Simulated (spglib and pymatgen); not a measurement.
Simulated powder pattern, Cu Kα1, λ = 1.54056 Å (kinematic, ideal powder, no thermal factors, no anomalous dispersion; the 14 strongest lines at most, above 1 %, up to 2θ = 90°):

| 2θ (°) | I/Imax (%) |
|---|---|
| 20.95 | 30 |
| 21.49 | 83 |
| 22.46 | 58 |
| 23.25 | 100 |
| 23.81 | 28 |
| 27.48 | 45 |
| 30.91 | 24 |
| 35.78 | 39 |
| 37.78 | 14 |
| 38.86 | 15 |
| 39.91 | 21 |
| 40.25 | 33 |
| 47.04 | 16 |
| 54.42 | 15 |

**Question.** To which candidate does the pattern belong?
A) GeSe, Fm-3m (No. 225), a = b = c = 5.6169 Å, α = β = γ = 90.00°
B) Ge3N4, P31c (No. 159), a = b = 8.2234 Å, c = 5.9460 Å, α = β = 90.00°, γ = 120.00°
C) GeH4, P2₁2₁2₁ (No. 19), a = 4.8442 Å, b = 7.9089 Å, c = 8.7328 Å, α = β = γ = 90.00°
D) Ge3Pt2, Pnma (No. 62), a = 16.3836 Å, b = 3.4687 Å, c = 6.2048 Å, α = β = γ = 90.00°

**Answer.** C, GeH4, P2₁2₁2₁ (No. 19), a = 4.8442 Å, b = 7.9089 Å, c = 8.7328 Å, α = β = γ = 90.00°

Other candidates: Ge3N4, DFT-relaxed, Materials Project mp-672289; GeSe, DFT-relaxed, Materials Project mp-10759; Ge3Pt2, DFT-relaxed, Materials Project mp-542587.

Structure: Materials Project mp-1181222, relaxed with DFT. Worked out with spglib and pymatgen to 0.01 Å.
